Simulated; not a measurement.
Zero-point energy: PBE against PBE0 for 16 period-3 main-group species (kcal/mol; each level at its own relaxed geometries; where no basis is named, def2-TZVP; DFT functionals carry a dispersion term only where D3 is named).

```tsv
species	quantity	PBE	PBE0	PBE − PBE0
H6OSi3, [SiH3][Si@H]1O[SiH2]1 (C1), singlet	harmonic zero-point energy	33.17	34.41	-1.24
AlH3(NMe3), singlet	harmonic zero-point energy	87.43	90.25	-2.82
C2H4OSi2, bonds 1 C–C, 2 C–H, 2 C–Si, 2 H–Si, 2 O–Si (Cs), singlet	harmonic zero-point energy	32.80	34.06	-1.27
H3NSi3, N[Si]1=[Si]=[SiH]1 (Cs), singlet	harmonic zero-point energy	22.08	23.03	-0.95
SiH(OH)3, singlet	harmonic zero-point energy	31.32	32.50	-1.18
Cl3H3Si3, Cl[Si@@H]1[SiH2][Si]1(Cl)Cl (C1), singlet	harmonic zero-point energy	18.99	19.76	-0.76
C2H10OSi2 (SMILES COC[SiH2][SiH3]), singlet	harmonic zero-point energy	67.63	69.98	-2.35
C3H5Al (SMILES [AlH2][C]1=CC1), singlet	harmonic zero-point energy	36.41	37.69	-1.28
CH4Cl2Si2, [SiH2]=C[SiH](Cl)Cl (Cs), singlet	harmonic zero-point energy	27.02	27.97	-0.95
F2H4OSi2 (SMILES O[Si@@H](F)[SiH2]F), singlet	harmonic zero-point energy	28.16	29.21	-1.05
CH7FSi2, F[SiH2]C[SiH3] (Cs), singlet	harmonic zero-point energy	43.73	45.09	-1.36
C6H6Si, C1=CC2=C[Si@H]2C=C1 (C1), singlet	harmonic zero-point energy	57.58	59.84	-2.26
FH3Si3, F[SiH]1[SiH]=[SiH]1 (Cs), singlet	harmonic zero-point energy	17.27	18.11	-0.83
FH5OSi2, F[SiH2]O[SiH3] (C1), singlet	harmonic zero-point energy	30.56	31.59	-1.03
CH6AlN (SMILES C[NH][AlH2]), singlet	harmonic zero-point energy	41.17	42.49	-1.32
C2H8AlN, C[CH2][AlH][NH2] (Cs), singlet	harmonic zero-point energy	59.08	60.88	-1.81
```

Over these rows PBE lies above PBE0 in 0 and below it in 16. Mean signed difference -1.40 kcal/mol (median -1.26), mean absolute 1.40 kcal/mol. Range: -2.82 (AlH3(NMe3), singlet) to -0.76 (Cl3H3Si3, Cl[Si@@H]1[SiH2][Si]1(Cl)Cl (C1), singlet); the mean absolute value is 3.4 % of the mean PBE0 value.

PBE0 is itself an approximate functional, so these are differences between two approximations. How the rows were picked: each rests on the lowest structure that PBE0 found for a species, here main-group singlets alone, and only if it has the bonds drawn (isomer and cluster sets apart). 216 such values of this class stand on points that pass the checks (modes over 15 cm⁻¹, clear bonding, no singlet with degenerate open orbitals and, where defined, T1 under 0.022 for singlets or 0.03 for open shells and <S²> within 0.1 of the pure value); species with a large T1 in CCSD(T) are not taken. For 206 of them PBE reaches like points (same bonds, angles within 12°, torsions within 30°, angle sums at three-coordinate atoms within 8°) that pass too; the other 10 are left out, so the spread may be understated. These 16, one a species, are a random draw from those not tabulated elsewhere. Differences are taken before rounding.

C3H5Al (SMILES [AlH2][C]1=CC1), singlet: The multiplicity was held at 1; other spin states were not compared, and one may lie lower.
